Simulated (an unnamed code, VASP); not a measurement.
**RbHPd in two plane-wave programs**

Aim: how closely do two programs agree when they are given the same cell, functional and k mesh? The cell is generated by rule, not measured, and may not be a known phase. The cell is taken from a series of runs on this material, whose earlier steps may have relaxed, scaled, displaced or heated it; both programs get it as it stands.

Main program and level: unnamed code; plane waves, with VASP 6.6.1 beside it; PBEsol.

## 1. Set-up

The structure is tetragonal, space group P4/mmm (No. 123). Conventional cell: a = 2.972 Å, b = 2.972 Å, c = 5.431 Å, α = 90.00°, β = 90.00°, γ = 90.00°. Nearest to Rb lie 2 H at 2.72 Å and 4 Rb at 2.97 Å. H has 4 Pd at 2.10 Å and 2 Rb at 2.72 Å nearest. Nearest to Pd lie 4 H at 2.10 Å. Farther neighbours are not listed.

Structure file:

```cif
data_structure
_symmetry_space_group_name_H-M 'P4/mmm'
_symmetry_Int_Tables_number 123
_cell_length_a 2.9722
_cell_length_b 2.9722
_cell_length_c 5.4308
_cell_angle_alpha 90.000
_cell_angle_beta 90.000
_cell_angle_gamma 90.000
_cell_volume 47.97
loop_
_atom_site_label
_atom_site_type_symbol
_atom_site_symmetry_multiplicity
_atom_site_Wyckoff_symbol
_atom_site_fract_x
_atom_site_fract_y
_atom_site_fract_z
_atom_site_occupancy
Rb1 Rb 1 d 0.50000 0.50000 0.50000 1
H1 H 1 c 0.50000 0.50000 0.00000 1
Pd1 Pd 1 a 0.00000 0.00000 0.00000 1
```

## 2. The unnamed code: relaxation of cell and atoms, PBEsol, pair 1

The unnamed code runs on its default PAW (the set named soft_2) files.

The relaxed volume is the usual yardstick between codes: in a stiff, nearly cubic crystal its relative difference is about their pressure difference at one cell divided by the bulk modulus.

input.yaml reads:

```yaml
crystal:
  lattice:
    - [2.972163909, 0.0, 0.0]
    - [0.0, 2.972163909, 0.0]
    - [0.0, 0.0, 5.4308435516]
  atoms:
    - { symbol: Rb, position: [0.5, 0.5, 0.5] }
    - { symbol: H, position: [0.5, 0.5, 0.0] }
    - { symbol: Pd, position: [0.0, 0.0, 0.0] }
kpoints:
  mp_grid: { grid: [14, 14, 8] }
hamiltonian:
  xc: pbesol
scf:
  occupations: { method: gaussian, width: 0.1 }
output:
  forces: true
  stress: true
  eigenvalues: true
  write_density: true
  write_potential: true
  elf: true
  volumetric_format: npy
relax:
  adjacent_minimum: "off"
  f_tol: 0.005
  max_steps: 80
  cell: { stress_tol: 0.05 }
```

Launch:

```console
$ dft run input.yaml --threads 8 --pin off --max-ram 14336MiB --backend cpu --events-out ev --progress --plain --runs-dir out
```

Numbers of over 12 decimals in the logs are rounded to 6 here.

What it wrote:

```text
Engine: dft, x86_64-unknown-linux-gnu
Pseudopotentials: kind: paw
Pseudopotential: Rb, paw, valence charge 9, recommended cutoff 420 eV (normal), Rb.paw
Pseudopotential: H, paw, valence charge 1, recommended cutoff 420 eV (normal), H.paw
Pseudopotential: Pd, paw, valence charge 18, recommended cutoff 420 eV (normal), Pd.paw
Functional definition: PBEsol
  exchange = pbesol_x
  correlation = pbesol_c
Crystal: 3 atoms, lattice volume = 47.975 Å³
Basis set: ecut = 420 eV, 911 PW (Γ), exchange–correlation on 40×40×80 points (8 copies of the dense FFT grid, shifted against one another)
Bands: 18, of which v1, the nominal top of the filled ones, is band 14 counted from 1 (13 counted from 0)
Symmetry: 16 space group operations
Space group: P4/mmm (ITA 123), of the structure as read, at distance tolerance 3.6e-5 Å
k-points: 180 of 1568
Non-local potential: Rb, projectors of the file, l = 0: 3, l = 1: 2, l = 2: 2
Non-local potential: H, projectors of the file, l = 0: 2, l = 1: 1
Non-local potential: Pd, projectors of the file, l = 0: 2, l = 1: 2, l = 2: 2, l = 3: 1
PAW form: soft (Blöchl's): semilocal exchange-correlation on the pseudo side does not see the compensation charge
PAW frozen core: Rb, regenerated for the run's functional, and the local potential with it (the file was generated under x = pbe(κ = 0.804, μ = 0.219515), c = pbe(β = 0.066725))
PAW frozen core: Pd, regenerated for the run's functional, and the local potential with it (the file was generated under x = pbe(κ = 0.804, μ = 0.219515), c = pbe(β = 0.066725))
PAW one-centre angular grid: Rb, 110 points (default); XC on 64 Gauss nodes
PAW one-centre angular grid: H, 110 points (default); XC on 64 Gauss nodes
PAW one-centre angular grid: Pd, 590 points (default); XC on 64 Gauss nodes
Initial density: superposition of atomic densities (neutral atoms: chi_scale 0, normalization atom), corrected by the library's trained network
Initial wavefunctions: pseudopotential atomic-orbital guess
Functional: x = pbesol(κ = 0.804, μ = 0.123457), c = pbesol(β = 0.046)
SCF iter   1: F=—  HF=-10138.951215 eV  |F-HF|=—  |Δ(HF+E_count)|=         —  Δρ=9.13e-3  dr2=6.60e-2  ethr=1.77e-3  ⟨swp⟩=5.9  Hψ=17342  notcnv=0
preconditioner: auto → Kerker (q_TF=auto, 2.494 Å⁻¹)  [metal: Δε(μ)=0.008 eV  Ē_g=9.687 eV  σ=0.100 eV  W_gap=0.04  n_scr=16 (ndim 8)  ℏωp=22.7 eV  f_vac=0.000  D(μ)=0.71/eV (n_scr^D=2)]
SCF iter   2: F=—  HF=-10138.941547 eV  |F-HF|=—  |Δ(HF+E_count)|=   9.67e-3  Δρ=3.31e-3  dr2=1.11e-2  ethr=2.36e-4  ⟨swp⟩=1.9  Hψ=5355  notcnv=0
SCF iter   3: F=—  HF=-10138.940012 eV  |F-HF|=—  |Δ(HF+E_count)|=   1.54e-3  Δρ=1.60e-3  dr2=4.59e-3  ethr=3.95e-5  ⟨swp⟩=1.0  Hψ=3240  notcnv=0
SCF iter   4: F=—  HF=-10138.939083 eV  |F-HF|=—  |Δ(HF+E_count)|=   9.29e-4  Δρ=6.32e-4  dr2=2.60e-4  ethr=1.64e-5  ⟨swp⟩=1.8  Hψ=3565  notcnv=0
SCF iter   5: F=—  HF=-10138.939022 eV  |F-HF|=—  |Δ(HF+E_count)|=   6.11e-5  Δρ=1.84e-4  dr2=3.42e-5  ethr=9.28e-7  ⟨swp⟩=2.3  Hψ=4510  notcnv=0
SCF iter   6: F=—  HF=-10138.938941 eV  |F-HF|=—  |Δ(HF+E_count)|=   8.09e-5  Δρ=5.61e-5  dr2=2.93e-6  ethr=1.22e-7  ⟨swp⟩=2.3  Hψ=4721  notcnv=0
SCF iter   7: F=—  HF=-10138.938941 eV  |F-HF|=—  |Δ(HF+E_count)|=   2.73e-7  Δρ=1.39e-5  dr2=1.70e-7  ethr=1.05e-8  ⟨swp⟩=1.2  Hψ=3338  notcnv=0
SCF iter   8: F=-10138.938941 eV  HF=-10138.938941 eV  |F-HF|=4.20e-10  |Δ(HF+E_count)|=   1.45e-8  Δρ=1.71e-6  dr2=2.31e-9  ethr=3.57e-10  ⟨swp⟩=9.3  Hψ=21825  notcnv=0
the search or the solves at the SCF's close seem to have found levels that the self-consistency loop had missed (the run counts 1). By its estimate they hold under 1e-12 electrons; where the run keeps them, the occupations were computed again with them
SCF 1 converged in 8 iterations: F = -10138.938941 eV  dr2 = 2.31e-9
  greatest PAW one-centre occupation: 0.999 electrons in one spin orbital (limit 2), on the Pd atom at site 2 (counted from 0), in its partial waves of l = 0
relax step   1: F+E_penalty+E_count = -10138.93894068 eV  Δ(F+E_penalty+E_count) = +0.000e0 eV  max|allowed force component| = 6.820e-30 eV/Å  Δτ_max = 0.0000 Å  P = -0.054 GPa  Ω = 47.975 Å³  (8 SCF iters, dr2 threshold 1.00e-7 eV, accepted)
[...]
relax step   2: F+E_penalty+E_count = -10138.93897056 eV  Δ(F+E_penalty+E_count) = -2.989e-5 eV  max|allowed force component| = 2.630e-30 eV/Å  Δτ_max = 0.0000 Å  P = +0.034 GPa  Ω = 47.896 Å³  energy of the carried Pulay correction = +2.160e-5 eV  (6 SCF iters, dr2 threshold 1.93e-8 eV, accepted)
[...]
relax step   3: F+E_penalty+E_count = -10138.93895195 eV  Δ(F+E_penalty+E_count) = +1.861e-5 eV  max|allowed force component| = 1.676e-30 eV/Å  Δτ_max = 0.0000 Å  P = +0.033 GPa  Ω = 47.896 Å³  stress off target by 4.22e-2 GPa  SCF on the basis re-selected at this cell (its energy is not comparable with the rows above)  (5 SCF iters)
basis re-selected at this cell: Δ(F+E_penalty+E_count) = +1.861e-5 eV, ΔP = -0.000 GPa vs the last step (what re-selecting the basis moved, of the pressure what is left beyond the Pulay correction that the steps carried, after the strain that the cell walked since its last selection, with what the two solves' SCF thresholds leave and, on support functions, any second-order correction that the steps lacked; it is no m [...]
SCF converged after 5 iterations
Free energy (F): -10138.938952 eV
Harris-Foulkes:  -10138.938952 eV  (|F-HF|=7.28e-12)
Internal energy: -10138.935198 eV  (E = F + TS)
E sigma→0 (E₀):  -10138.937075 eV
Entropy (-TS):   -0.003754 eV (-1.251 meV/atom)
Fermi energy:    12.311637 eV
--- Per-component energies (eV) ---
  E_band       = -299.902732
  E_kinetic    = 722.374629
  E_local      = -3222.902769  (includes V_loc(G=0)·N_el)
  E_nonlocal   = 395.991740
  E_hartree    = 1267.119776
  E_xc         = -306.543221
  E_vxc        = -360.070426  (∫ρ·V_xc dr)
  E_paw        = -6255.296900  (= ΣΔE_a)
  E_vpaw       = -369.534624  (= ΣTr[D̂ρ^β])
  E_aug_tail   = -0.000783  (compensation charges beyond the density's cutoff)
  E_ewald      = -2740.103864
  E_core_change = 0.426195  (= ΣΔE_core)
  E_smearing   = -0.003754  (= −TS)
  E_closure    = -0.000000  (closes the sum)
  Σ components = -10138.938952   (vs F -10138.938952, Δ=0.00e0)
--- Forces (eV/Å), atoms counted from 1 ---
  atom   1  Rb     0.00000000     0.00000000     0.00000000
  atom   2  H      0.00000000     0.00000000     0.00000000
  atom   3  Pd     0.00000000    -0.00000000     0.00000000
  max |Σ_I F_I| component: 2.66e-30 eV/Å
--- Stress (GPa, compression-positive) ---
        0.029139       0.000000       0.000000
        0.000000       0.029139       0.000000
        0.000000       0.000000       0.042196
  P = ⅓ Tr σ = 0.0335 GPa (0.335 kbar)
--- Band table (eV; the first three rows and the last of 180) ---
  k-point 0: bands = [... 10 lower, 8.7944, 10.1693, 10.1693, 10.6224, 13.6013, 14.3321, 14.7241, 19.6508]
  k-point 1: bands = [... 10 lower, 8.8648, 10.1773, 10.1773, 10.6225, 13.1470, 14.4599, 14.7099, 19.5391]
  k-point 2: bands = [... 10 lower, 9.0848, 10.1967, 10.1967, 10.6226, 12.2696, 14.5173, 14.6758, 19.3365]
  k-point 179: bands = [... 10 lower, 9.1717, 9.8784, 11.3361, 11.3864, 13.6116, 13.6116, 15.8789, 17.8130]
--- Relaxed structure (2 steps of the walk, 2 accepted, 1 SCFs on fresh bases) ---
  F+E_penalty+E_count = -10138.93895195 eV   max|allowed force component| = 1.676e-30 eV/Å   (the final SCF, on the basis selected at the relaxed cell)
  cell:  # Å, volume = 47.8959 Å³
    - [2.971402, 0, 0.0]
    - [0, 2.971402, 0.0]
    - [0.0, 0.0, 5.424702]
  atoms:
    - { symbol: Rb, position: [0.5, 0.5, 0.5] }
    - { symbol: H, position: [0.5, 0.5, 0.0] }
    - { symbol: Pd, position: [0, 0, 0.0] }
```

It took 3.7 s on 8 threads of Intel Xeon Platinum 8259CL at 2.50GHz (Skylake/Cascade Lake), shared host; peak memory 0.56 GiB.

Reading the cycles: dr2 is the Hartree energy of the density residual (eV), the measure of convergence; HF is the Harris–Foulkes estimate of the energy, which meets the free energy F at convergence.

## 3. VASP: relaxation of cell and atoms, PBEsol, pair 1

The same cell, functional, mesh and smearing now go to VASP, with its own data sets.

Lines of VASP's logs that name or quote its potential files are left out.

INCAR reads:

```
SYSTEM = RbHPd
PREC = Accurate
ENCUT = 500
EDIFF = 1E-07
NELM = 120
ISMEAR = 0
SIGMA = 0.1
LREAL = .FALSE.
ALGO = Normal
GGA = PS
NBANDS = 16
LASPH = .TRUE.
LORBIT = 11
LWAVE = .FALSE.
LCHARG = .FALSE.
ISIF = 3
IBRION = 2
NSW = 80
EDIFFG = -0.005
GGA_COMPAT = .FALSE.
NELMIN = 4
KPAR = 2
```

POSCAR reads:

```
RbHPd
1.0
    2.9721640000      0.0000000000      0.0000000000
    0.0000000000      2.9721640000      0.0000000000
    0.0000000000      0.0000000000      5.4308440000
Rb H Pd
1 1 1
Direct
    0.5000000000      0.5000000000      0.5000000000
    0.5000000000      0.5000000000      0.0000000000
    0.0000000000      0.0000000000      0.0000000000
```

KPOINTS reads:

```
Automatic mesh
0
Gamma
14 14 8
0 0 0
```

Potentials, in the order of the species: Rb_sv, H and Pd (PBE family, release 64).

Launch:

```console
$ mpirun -np 2 vasp_std
```

What it wrote:

```text
[banner, memory and clock lines left out]
running    2 mpi-ranks, on    1 nodes
 distrk:  each k-point on    1 cores,    2 groups
 distr:  one band on    1 cores,    1 groups

 POSCAR found type information on POSCAR RbH Pd
 POSCAR found :  3 types and       3 ions
|                                                                             |
|               ----> ADVICE to this user running VASP <----                  |
|                                                                             |
|     You enforced a specific xc type in the INCAR file but a different       |
|     [... a line on the potential file left out ...]
|     I HOPE YOU KNOW WHAT YOU ARE DOING!                                     |
|                                                                             |

 LDA part: xc-table for (Slater+PW92), standard interpolation
 POSCAR, INCAR and KPOINTS ok, starting setup
 FFT: planning ... GRIDC
 FFT: planning ... GRID_SOFT
 FFT: planning ... GRID
 WAVECAR not read
 entering main loop
       N       E                     dE             d eps       ncg     rms          rms(c)
DAV:   1     0.987033364330E+02    0.98703E+02   -0.94156E+03  5760   0.110E+03
DAV:   2    -0.652026720925E+01   -0.10522E+03   -0.10001E+03  7704   0.234E+02
DAV:   3    -0.103434586422E+02   -0.38232E+01   -0.38051E+01  8584   0.432E+01
DAV:   4    -0.104056912413E+02   -0.62233E-01   -0.62223E-01  7616   0.419E+00
DAV:   5    -0.104071559904E+02   -0.14647E-02   -0.14647E-02  8296   0.437E-01    0.784E+00
DAV:   6    -0.100242712482E+02    0.38288E+00   -0.77994E-01  7416   0.683E+00    0.407E+00
DAV:   7    -0.993307362993E+01    0.91198E-01   -0.30048E-01  7200   0.326E+00    0.269E+00
DAV:   8    -0.991817018721E+01    0.14903E-01   -0.84589E-02  7528   0.223E+00    0.843E-01
DAV:   9    -0.991651457706E+01    0.16556E-02   -0.11604E-02  7152   0.644E-01    0.110E-01
DAV:  10    -0.991623321195E+01    0.28137E-03   -0.12632E-03  7240   0.202E-01    0.315E-02
DAV:  11    -0.991623640661E+01   -0.31947E-05   -0.37393E-05  6704   0.398E-02    0.188E-02
DAV:  12    -0.991623737354E+01   -0.96693E-06   -0.40017E-06  7400   0.150E-02    0.617E-03
DAV:  13    -0.991623771197E+01   -0.33843E-06   -0.28175E-07  7160   0.350E-03    0.149E-03
DAV:  14    -0.991623767057E+01    0.41397E-07   -0.41261E-08  4168   0.135E-03
   1 F= -.99162377E+01 E0= -.99143495E+01  d E =-.991624E+01
 curvature:   0.00 expect dE= 0.000E+00 dE for cont linesearch  0.000E+00
 trial: gam= 0.00000 g(F)=  0.000E+00 g(S)=  0.693E-04 ort = 0.000E+00 (trialstep = 0.100E+01)
 search vector abs. value=  0.693E-04
 bond charge predicted
       N       E                     dE             d eps       ncg     rms          rms(c)
DAV:   1    -0.991702505504E+01   -0.78734E-03   -0.11079E-02  5800   0.895E-01    0.190E-01
DAV:   2    -0.991647895425E+01    0.54610E-03   -0.47007E-03  6408   0.516E-01    0.975E-02
DAV:   3    -0.991629694318E+01    0.18201E-03   -0.56239E-04  6960   0.177E-01    0.270E-02
DAV:   4    -0.991627784161E+01    0.19102E-04   -0.80320E-05  9264   0.494E-02    0.847E-03
DAV:   5    -0.991627765473E+01    0.18688E-06   -0.20725E-06  7032   0.102E-02    0.475E-03
DAV:   6    -0.991627705176E+01    0.60297E-06   -0.74321E-07  8408   0.626E-03    0.139E-03
DAV:   7    -0.991627701724E+01    0.34524E-07   -0.58543E-08  4000   0.187E-03
   2 F= -.99162770E+01 E0= -.99144007E+01  d E =-.393467E-04
 trial-energy change:   -0.000039  1 .order   -0.000039   -0.000069   -0.000009
 step:   1.1461(harm=  1.1461)  dis= 0.00000  next Energy=    -9.916277 (dE=-0.397E-04)
 reached required accuracy - stopping structural energy minimisation
```

Hardware: 2 MPI ranks of Intel Xeon Platinum 8488C (Sapphire Rapids), shared host.

OUTCAR, selected parts (step 3):

```text
ion  position               nearest neighbor table
   1  0.500  0.500  0.500-   2 2.72   2 2.72   3 3.43   3 3.43   3 3.43   3 3.43   3 3.43   3 3.43
                             3 3.43   3 3.43
   2  0.500  0.500  0.000-   3 2.10   3 2.10   3 2.10   3 2.10   1 2.72   1 2.72
   3  0.000  0.000  0.000-   2 2.10   2 2.10   2 2.10   2 2.10   1 3.43   1 3.43   1 3.43   1 3.43
                             1 3.43   1 3.43   1 3.43   1 3.43

  LATTYP: Found a simple tetragonal cell.
 ALAT       =     2.9721640000
 C/A-ratio  =     1.8272356438

 Subroutine GETGRP returns: Found 16 space group operations
 (whereof 16 operations were pure point group operations)

The static configuration has the point symmetry D_4h.

 Found    180 irreducible k-points:

   k-points           NKPTS =    180   k-points in BZ     NKDIM =    180   number of bands    NBANDS=     16

   dimension x,y,z NGX =    24 NGY =   24 NGZ =   40
   dimension x,y,z NGXF=    48 NGYF=   48 NGZF=   80

   ENCUT  =  500.0 eV  36.75 Ry    6.06 a.u.   5.42  5.42  9.90*2*pi/ulx,y,z

   NELECT =      20.0000    total number of electrons

 k-points in reciprocal lattice and weights: Automatic mesh
   0.00000000  0.00000000  0.00000000       0.001
   0.07142857  0.00000000  0.00000000       0.003
   0.14285714  0.00000000  0.00000000       0.003
   0.21428571  0.00000000  0.00000000       0.003
   0.28571429  0.00000000  0.00000000       0.003
   0.35714286  0.00000000  0.00000000       0.003
   0.42857143  0.00000000  0.00000000       0.003
   0.50000000  0.00000000  0.00000000       0.001
   0.07142857  0.07142857  0.00000000       0.003
[...]
0.50000000  0.42857143  0.50000000       0.003
   0.50000000  0.50000000  0.50000000       0.001

 average (electrostatic) potential at core
       1 -35.3596       2 -30.8779       3 -75.0319

 E-fermi :   5.4752

 k-point     1 :       0.0000    0.0000    0.0000
  band No.  band energies     occupation
    ...
      6       1.4090      2.00000
      7       1.9632      2.00000
      8       3.3409      2.00000
      9       3.3409      2.00000
     10       3.7940      2.00000
     11       6.7490      0.00000
     12       7.4812      0.00000
     13       7.8765      0.00000
     14      12.7929      0.00000
     15      14.7712      0.00000
    ...

 k-point     2 :       0.0714    0.0000    0.0000
  band No.  band energies     occupation
    ...
      6       1.4550      2.00000
      7       2.0331      2.00000
      8       3.2644      2.00000
      9       3.3490      2.00000
     10       3.7400      2.00000
     11       6.8952      0.00000
     12       7.4678      0.00000
     13       8.0872      0.00000
     14      12.6512      0.00000
     15      14.2901      0.00000
    ...

 k-point     3 :       0.1429    0.0000    0.0000
  band No.  band energies     occupation
    ...
      6       1.5789      2.00000
      7       2.2057      2.00000
      8       3.0643      2.00000
      9       3.3720      2.00000
     10       3.5931      2.00000
     11       7.1756      0.00000
     12       7.3655      0.00000
     13       8.7567      0.00000
     14      12.1348      0.00000
     15      13.6053      0.00000
    ...

  Total        0.0061059      0.0061059      0.0008168      0.0000000      0.0000000      0.0000000
  in kB        0.2035526      0.2035526      0.0272307      0.0000000      0.0000000      0.0000000
  external PRESSURE =       0.1447786 kB  Pullay stress =       0.0000000 kB

  energy-cutoff  :      500.00
  volume of cell :       48.06
      direct lattice vectors                 reciprocal lattice vectors
     2.974240605  0.000000000  0.000000000     0.336220277  0.000000000  0.000000000
     0.000000000  2.974240605  0.000000000     0.000000000  0.336220277  0.000000000
     0.000000000  0.000000000  5.432865277     0.000000000  0.000000000  0.184064936

 POSITION                                       TOTAL-FORCE (eV/Angst)
 -----------------------------------------------------------------------------------
      1.48712      1.48712      2.71643         0.000000      0.000000      0.000000
      1.48712      1.48712      0.00000         0.000000      0.000000      0.000000
      0.00000      0.00000      0.00000         0.000000      0.000000      0.000000
 -----------------------------------------------------------------------------------
    total drift:                                0.000000      0.000000      0.000000

  FREE ENERGIE OF THE ION-ELECTRON SYSTEM (eV)
  ---------------------------------------------------
  free  energy   TOTEN  =        -9.9162770172 eV

  energy  without entropy=       -9.9125243718  energy(sigma->0) =       -9.91440069

 reached required accuracy - stopping structural energy minimisation

 total charge
# of ion       s       p       d       tot
------------------------------------------
    1        1.960   5.323   0.103   7.386
    2        0.434   0.017   0.000   0.450
    3        0.425   0.320   8.581   9.326
--------------------------------------------------
tot          2.818   5.660   8.684  17.162

[... 3 further parts left out ...]
```

The run keeps the 16 symmetry operations of its start, so it cannot find a distortion of lower symmetry.

## 4. Side by side

Known differences besides the potentials themselves: the data sets hold 28 valence electrons in the unnamed code (on its default PAW (the set named soft_2) files) and 20 in VASP; the cutoff is 420 eV in the unnamed code and 500 eV in VASP; the unnamed code makes its cores anew for this functional, VASP keeps those of its PBE data sets; the unnamed code adds a Pulay correction to the stress that steers its cell, VASP none. Total energies have different zeros and are not compared.

Compared:

| quantity | unnamed code | VASP | difference |
| --- | --- | --- | --- |
| volume (Å³) | 47.90 | 48.06 | -0.34 % |
| edge a after relaxation, in the typed setting (Å) | 2.971 | 2.974 | -0.09 % |
| edge c after relaxation, in the typed setting (Å) | 5.425 | 5.433 | -0.15 % |

[end of part 1 of 2]

[Lines on the potential files, build, host, timing and source positions are cut from VASP's logs without a mark.]

[Logs are printed without paths, hosts, clocks, repeated set-up lines and the standing remarks that a program may print on its own settings, such as how far it seeks lower states.]

[Hosts, paths, dates, database ids (printed as entryN), source tags and the programs' standing remarks are cut or masked in the printed files.]

[VASP runs that did not converge can be left out without a line of their own.]
